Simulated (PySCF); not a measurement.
Gas-phase reaction: 4 AlCl₂F = 2 AlClF₂ + 3 Cl₂ + 2 Al

Computed with PySCF (xtb for GFN2) and rigid-rotor harmonic-oscillator thermochemistry at 1 bar. The comparison is the NASA 1993 polynomial table, which mixes measured and estimated data. † marks an energy on the PBE0/def2-TZVP geometry and frequencies; other levels use their own. MP2 and CCSD(T) freeze the core. 6-31G* has spherical d functions here. Open shells (unrestricted): Al (multiplicity 2); the rest are closed-shell singlets. GFN2 has no spin-polarisation term. Spin-orbit splitting is ignored; it lowers the true energy and changes the entropy of Al. B3LYP is the form with VWN-RPA correlation. MP2 isn't extrapolated to the basis-set limit. CCSD(T) isn't extrapolated to the basis-set limit. The table's entry may be an old estimate for AlCl₂F, AlClF₂ (not checked at source).

| level | ΔH°(298 K), kJ |
|---|---|
| table | 1824.2 |
| B3LYP/def2-TZVP† | ___ |
| BLYP/def2-TZVP† | ___ |
| CCSD(T)/def2-SVP† | 1870.2 |
| GFN2-xTB | 2114.1 |
| HF/6-31G* | ___ |
| HF/def2-TZVP† | 1803.6 |
| MP2/def2-SVP† | 1960.3 |
| PBE0/def2-TZVP | ___ |
| ωB97M-V/def2-TZVP† | 1845.9 |
| ωB97X-V/def2-TZVP† | 1863.5 |

**Question.** Some entries are withheld; supply them.

**Answer.** 
- B3LYP/def2-TZVP†, ΔH°(298 K), kJ: 1771.0
- BLYP/def2-TZVP†, ΔH°(298 K), kJ: 1702.7
- HF/6-31G*, ΔH°(298 K), kJ: 1840.3
- PBE0/def2-TZVP, ΔH°(298 K), kJ: 1804.5
